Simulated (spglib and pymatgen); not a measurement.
Space group P-6 (No. 174); a = b = 9.2919 Å, c = 3.8103 Å, α = β = 90.00°, γ = 120.00°

```csv
atom,site,symmetry,x,y,z
Tb,1a,-6..,0.0000,0.0000,0.0000
Tb,1d,-6..,0.3333,0.6667,0.5000
Ni,3k,m..,0.2407,0.2836,0.5000
Ni,3j,m..,0.1030,0.3923,0.0000
Ni,3k,m..,0.5524,0.1233,0.5000
Ni,3j,m..,0.3880,0.2044,0.0000
As,1e,-6..,0.6667,0.3333,0.0000
As,3k,m..,0.2609,0.0350,0.5000
As,3j,m..,0.0708,0.6237,0.0000
```

### Question
List the strongest reflections for neutron radiation (λ = 1.5401 Å).

### Answer
Simulated powder pattern, neutron, λ = 1.5401 Å (kinematic, ideal powder, no thermal factors, coherent scattering alone; the 30 strongest lines at most, above 1 %, up to 2θ = 90°):

```json
[
 {"2θ (°)": "10.98", "I/Imax (%)": "6.6", "hkl": "(1 0 -1 0)"},
 {"2θ (°)": "19.08", "I/Imax (%)": "6.2", "hkl": "(1 1 -2 0)"},
 {"2θ (°)": "37.80", "I/Imax (%)": "100", "hkl": "(1 2 -3 1)+(2 1 -3 1)"},
 {"2θ (°)": "40.37", "I/Imax (%)": "9.4", "hkl": "(3 1 -4 0)+(1 3 -4 0)"},
 {"2θ (°)": "41.11", "I/Imax (%)": "15", "hkl": "(3 0 -3 1)"},
 {"2θ (°)": "45.01", "I/Imax (%)": "16", "hkl": "(4 0 -4 0)"},
 {"2θ (°)": "45.69", "I/Imax (%)": "9.5", "hkl": "(2 2 -4 1)"},
 {"2θ (°)": "47.14", "I/Imax (%)": "45", "hkl": "(3 1 -4 1)+(1 3 -4 1)"},
 {"2θ (°)": "47.68", "I/Imax (%)": "37", "hkl": "(0002)"},
 {"2θ (°)": "49.31", "I/Imax (%)": "20", "hkl": "(2 3 -5 0)+(3 2 -5 0)"},
 {"2θ (°)": "51.30", "I/Imax (%)": "13", "hkl": "(4 0 -4 1)"},
 {"2θ (°)": "52.02", "I/Imax (%)": "26", "hkl": "(4 1 -5 0)+(1 4 -5 0)"},
 {"2θ (°)": "55.23", "I/Imax (%)": "14", "hkl": "(2 3 -5 1)+(3 2 -5 1)"},
 {"2θ (°)": "64.20", "I/Imax (%)": "8.8", "hkl": "(3 1 -4 2)+(1 3 -4 2)"},
 {"2θ (°)": "66.08", "I/Imax (%)": "9.5", "hkl": "(4 2 -6 1)+(2 4 -6 1)"},
 {"2θ (°)": "67.65", "I/Imax (%)": "17", "hkl": "(4 0 -4 2)"},
 {"2θ (°)": "71.02", "I/Imax (%)": "23", "hkl": "(2 3 -5 2)+(3 2 -5 2)"},
 {"2θ (°)": "71.19", "I/Imax (%)": "5.6", "hkl": "(4 3 -7 0)+(3 4 -7 0)"},
 {"2θ (°)": "73.22", "I/Imax (%)": "31", "hkl": "(4 1 -5 2)+(1 4 -5 2)"},
 {"2θ (°)": "73.40", "I/Imax (%)": "8.9", "hkl": "(2 5 -7 0)+(5 2 -7 0)"},
 {"2θ (°)": "74.99", "I/Imax (%)": "11", "hkl": "(6 0 -6 1)"},
 {"2θ (°)": "76.07", "I/Imax (%)": "8.7", "hkl": "(4 3 -7 1)+(3 4 -7 1)"},
 {"2θ (°)": "78.23", "I/Imax (%)": "6.2", "hkl": "(5 2 -7 1)+(2 5 -7 1)"},
 {"2θ (°)": "82.15", "I/Imax (%)": "31", "hkl": "(1 2 -3 3)+(2 1 -3 3)"},
 {"2θ (°)": "82.48", "I/Imax (%)": "18", "hkl": "(1 6 -7 1)+(6 1 -7 1)"},
 {"2θ (°)": "83.06", "I/Imax (%)": "5.3", "hkl": "(4 4 -8 0)"},
 {"2θ (°)": "84.11", "I/Imax (%)": "9.8", "hkl": "(3 5 -8 0)+(7 0 -7 0)"},
 {"2θ (°)": "84.26", "I/Imax (%)": "5.3", "hkl": "(3 0 -3 3)"},
 {"2θ (°)": "88.47", "I/Imax (%)": "19", "hkl": "(3 1 -4 3)+(1 3 -4 3)"},
 {"2θ (°)": "88.80", "I/Imax (%)": "33", "hkl": "(3 5 -8 1)+(7 0 -7 1)"}
]
```

Structure: Materials Project mp-867324, relaxed with DFT. (spglib and pymatgen; tolerance 0.01 Å.)
